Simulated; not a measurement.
F3Gd (SMILES [F][Gd]([F])[F]), multiplicity 8, at a GFN2-xTB geometry (such geometries of metal compounds can be far from the true shape) (core potentials on Gd); the program with BLYP/def2-SVP.

The input:
Input for the program:
```yaml
crystal:
  periodic: [false, false, false]
  atoms:
    - {symbol: Gd, position_ang: [0.16090987, -0.19183516, -0.35220894]}
    - {symbol: F, position_ang: [-1.72584718, -0.05273151, 0.73507864]}
    - {symbol: F, position_ang: [-0.65338502, 1.74166647, 0.24770069]}
    - {symbol: F, position_ang: [1.23498424, -0.32477386, 1.52181756]}
basis:
  gaussian:
    orbitals: def2-SVP
    fitting: {mean_field: cc-pVTZ-JKFIT}
hamiltonian:
  xc: blyp
magnetization: {spin_polarized: true, initial_magnetization: 7}
```

Q: Predict the main parts of the log of this run.

A: 
```
Functional definition: BLYP
basis functions trapped inside cores are left out: 1
Error: cc-pvtz-jkfit.bse: the basis set cc-pVTZ-JKFIT has no functions for Gd
```

The input was rejected before any calculation.
